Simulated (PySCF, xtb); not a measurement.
C₂H₃BO₃. Atoms are numbered in the order given.

```xyz
9

O      1.3049     1.6101     0.0000
C      0.4217     0.8035     0.0000
C     -1.1146     0.9269     0.0000
O     -1.2705    -0.5094     0.0000
B      0.0716    -0.7886     0.0000
O      0.6287    -2.0050     0.0000
H     -1.5482     1.3885     0.9027
H     -1.5482     1.3885    -0.9027
H      1.5905    -1.9828     0.0000
```
Charge 0, spin multiplicity 1.

Geometry optimised at PBE0-D3(BJ)/def2-SVP. The structure was generated by enumeration, and PubChem lists no compound with its InChIKey, so it may never have been made. The values are those of a single conformer.

These are PySCF 2.14.0 with IEF-PCM-PBE0/def2-SVP values and carry that method's errors.

The values are the electrostatic part of the solvation free energy, E(continuum) − E(gas) at the gas-phase geometry, in a cavity of scaled van der Waals radii (PySCF's table); cavitation and dispersion terms are not included. In vacuum the orbital gap is 5.30 eV. The dipole moment in vacuum is 0.51 D.

```json
[
 {"solvent": "water", "ε": "78.36", "ΔG(elec) (kcal/mol)": "-8.2", "dipole (D)": "0.51", "gap (eV)": "5.35"},
 {"solvent": "dichloromethane", "ε": "8.93", "ΔG(elec) (kcal/mol)": "-6.9", "dipole (D)": "0.50", "gap (eV)": "5.34"},
 {"solvent": "dimethylsulfoxide", "ε": "46.83", "ΔG(elec) (kcal/mol)": "-8.1", "dipole (D)": "0.51", "gap (eV)": "5.35"}
]
```

For comparison, GFN2-xTB/ALPB(water) (xtb, at the GFN2-xTB geometry, all terms of that model) gives -6.9 kcal/mol.
